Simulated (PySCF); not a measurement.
Gas-phase reaction: 2 SnS + 2 SnO2 ⇌ 4 SnO + S2

Energies from PySCF, thermal terms from the rigid-rotor harmonic-oscillator model, ideal gas at 1 bar. † marks an energy on the PBE0/def2-TZVP geometry and frequencies; other levels use their own. MP2 and CCSD(T) freeze the core. Open shells (unrestricted): S2 (multiplicity 3); the rest are closed-shell singlets. Sn: scalar-relativistic def2 core potential, no spin-orbit coupling. SnO2: computed as isolated molecules; such fragments, hydroxides, amides, oligomers or adducts are transient or little studied in the gas. MP2 isn't extrapolated to the basis-set limit; its ΔH°(298 K) is -144.0 kJ in def2-SVP and -93.8 kJ in def2-TZVPP. CCSD(T) isn't extrapolated to the basis-set limit; its ΔH°(298 K) is -122.5 kJ in def2-SVP and -73.2 kJ in def2-TZVPP. The harmonic model lacks anharmonicity and excited electronic states, which grow with temperature; levels with a mode under 35 cm⁻¹ are left out. Warning, large T1 diagnostic: SnO, SnO2, SnS (CCSD(T)/def2-SVP†, CCSD(T)/def2-TZVPP†).

| level | ΔE electronic, kJ | ΔH°(298 K), kJ | ΔS°(298 K), J/K | ΔG°(600 K), kJ |
|---|---|---|---|---|
| CCSD(T)/def2-SVP† | -119 | -123 | 157 | -215 |
| CCSD(T)/def2-TZVPP† | -69 | -73 | 157 | -166 |
| HF/def2-TZVP† | -103 | -107 | 157 | -200 |
| MP2/def2-SVP† | -140 | -144 | 157 | -237 |
| MP2/def2-TZVPP† | -90 | -94 | 157 | -187 |
| PBE/def2-TZVP† | -51 | -55 | 157 | -148 |
| PBE0/def2-SVP† | -66 | -70 | 157 | -163 |
| PBE0/def2-TZVP | -46 | -50 | 157 | -143 |
| ωB97M-V/def2-TZVP† | -70 | -74 | 157 | -167 |
| ωB97X-V/def2-TZVP† | -66 | -70 | 157 | -163 |
ΔH° is lowest at MP2/def2-SVP† and highest at PBE0/def2-TZVP. No reference value is set beside these.
